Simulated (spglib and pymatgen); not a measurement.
# BaBi$_{3}$ in Pm-3m

```cif
data_BaBi3
_chemical_formula_sum 'Ba1 Bi3'
_space_group_name_H-M_alt 'Pm-3m'
_space_group_IT_number 221
_space_group_name_Hall '-P 4 2 3'
_cell_length_a 5.15243
_cell_length_b 5.15243
_cell_length_c 5.15243
_cell_angle_alpha 90.000
_cell_angle_beta 90.000
_cell_angle_gamma 90.000
loop_
_atom_site_label
_atom_site_type_symbol
_atom_site_symmetry_multiplicity
_atom_site_Wyckoff_symbol
_atom_site_fract_x
_atom_site_fract_y
_atom_site_fract_z
_atom_site_occupancy
Ba1 Ba 1 a 0.00000 0.00000 0.00000 1
Bi1 Bi 3 c 0.00000 0.50000 0.50000 1
```

**Question.** How many optical modes are there at Γ, of which symmetry, and which show in IR and Raman spectra?

**Answer.** Point group m-3m, 4 atoms in the primitive cell, 12 modes. Γ = 3T1u + T2u. Acoustic: T1u. IR active: 2T1u. Raman active: none. Silent: T2u. (Labels as in phonopy's character tables, standard setting.)

Structure: Materials Project mp-23201, relaxed with DFT. Analysis: spglib and pymatgen, 0.01 Å.
